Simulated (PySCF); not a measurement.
ZrOBr, SMILES [O]=[Zr][Br] (connectivity only; charge and spin as stated), neutral, multiplicity 2.

Geometry: PBE0-D3(BJ)/def2-TZVP. The spin state was assumed, not searched. The def2 effective core potentials stand for the cores of Zr; spin–orbit coupling is left out.

Two levels are set side by side: PBE/def2-TZVPD (PySCF) and r2SCAN/def2-TZVPD (PySCF). Same geometry, gas phase. Differences are taken from unrounded values.

| quantity | PBE |
|---|---|
| α-spin orbital gap (eV) | 0.89 |
| β-spin orbital gap (eV) | 3.68 |
| dipole moment (D) | 4.47 |
| mean polarisability (bohr³) | 108.8 |

**Question.** These are the PBE values. What does r2SCAN give? (Estimate from the structure and the level; the computed values follow.)

**Answer.** 
```csv
quantity,r2SCAN,PBE minus r2SCAN
α-spin orbital gap (eV),1.42,-0.52
β-spin orbital gap (eV),4.33,-0.65
dipole moment (D),5.08,-0.62
mean polarisability (bohr³),104.9,3.8
```

Rough cost on one machine, each run with all the roots and properties that it gave: r2SCAN against PBE within a factor of 2.
